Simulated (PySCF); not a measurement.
Gas-phase reaction: TeF₄ + F₂ → TeF₆

Method: PySCF energies plus ideal-gas RRHO corrections (1 bar). † marks an energy on the PBE0/def2-TZVP geometry and frequencies; other levels use their own. MP2 freezes the core. All species are closed-shell singlets. Te: scalar-relativistic def2 core potential, no spin-orbit coupling. MP2 isn't extrapolated to the basis-set limit.

| level | ΔH°(298 K), kJ |
|---|---|
| BLYP/def2-TZVP† | [?] |
| M06-2X/def2-TZVP† | -467 |
| MP2/def2-SVP† | -412 |
| PBE/def2-TZVP† | [?] |
| PBE0/def2-QZVP† | [?] |
| PBE0/def2-TZVP | -418 |
| r2SCAN/def2-TZVP† | -439 |
| ωB97X-V/def2-TZVP† | [?] |

### Question
Complete the blanks.

### Answer

- BLYP/def2-TZVP†, ΔH°(298 K), kJ: -338
- PBE/def2-TZVP†, ΔH°(298 K), kJ: -376
- PBE0/def2-QZVP†, ΔH°(298 K), kJ: -429
- ωB97X-V/def2-TZVP†, ΔH°(298 K), kJ: -431
